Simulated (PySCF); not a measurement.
C2H9NOSi2, SMILES N[Si@H]1OCC[SiH2]1. Atoms are numbered in the order given.

```xyz
15

N      2.2606    -0.3915     0.9119
Si     1.0981     0.0343    -0.2780
O      0.0753    -1.2290    -0.7461
C     -1.3127    -1.0253    -0.8739
C     -1.8781    -0.1337     0.2410
Si    -0.6987     1.3480     0.4536
H      1.9742    -0.6643     1.8449
H      3.1181    -0.8589     0.6398
H      1.8857     0.4921    -1.4593
H     -1.7981    -2.0155    -0.8604
H     -1.5444    -0.5744    -1.8590
H     -1.8787    -0.6905     1.1941
H     -2.9199     0.1519     0.0272
H     -0.6615     1.8541     1.8597
H     -1.0485     2.4789    -0.4627
```
Charge 0, spin multiplicity 1.

Geometry optimised at PBE0-D3(BJ)/def2-SVP. The structure was generated by enumeration; whether it is a known compound was not checked. Other conformers were not sampled.

The numbers are results of SMD-B3LYP/6-31G* (PySCF), not measurements.

Solvation free energies are E(SMD) − E(gas) at the gas-phase geometry, for 1 M in both phases. In vacuum the dipole moment is 1.14 D.

Problem. Estimate the solvation free energies in water, ethylethanoate, chloroform. (Estimate from the structure and the level; the computed values follow.)

Solution. 
```
solvent         ΔG(solv) (kcal/mol)  its non-electrostatic (CDS) part  dipole (D)
--------------  -------------------  --------------------------------  ----------
water                          -2.8                               4.1        1.54
ethylethanoate                 -4.4                              -0.4        1.45
chloroform                     -4.5                              -0.4        1.41
```
